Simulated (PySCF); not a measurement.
Gas-phase reaction: MgCl₂ = Mg + 2 Cl

Computed with PySCF and rigid-rotor harmonic-oscillator thermochemistry at 1 bar. 'Table' is the NASA 1993 thermochemical table (part measured, part estimated). † marks an energy on the PBE0/def2-TZVP geometry and frequencies; other levels use their own. 6-31G* has spherical d functions here. Open shells (unrestricted): Cl (multiplicity 2, electronic degeneracy 6); the rest are closed-shell singlets. Spin-orbit splitting is ignored; it lowers the true energy and changes the entropy of Cl. B3LYP is the form with VWN-RPA correlation. The harmonic model lacks anharmonicity and excited electronic states, which grow with temperature; levels with a mode under 35 cm⁻¹ are left out. Soft modes under 120 cm⁻¹ make the harmonic entropy rough for MgCl₂. The table's entry may be an old estimate for MgCl₂ (not checked at source).

```csv
level,"ΔH°(298 K), kJ",minus table,"ΔG°(600 K), kJ"
table,782.2,-,660.2
B3LYP/6-31G*,732.0,-50.2,603.7
HF/6-31G*,616.3,-165.9,487.3
HF/def2-TZVP†,627.0,-155.2,498.7
PBE/def2-SVP,787.0,4.8,658.9
PBE0/def2-QZVP†,777.1,-5.1,648.8
PBE0/def2-SVP†,779.3,-2.9,651.0
```
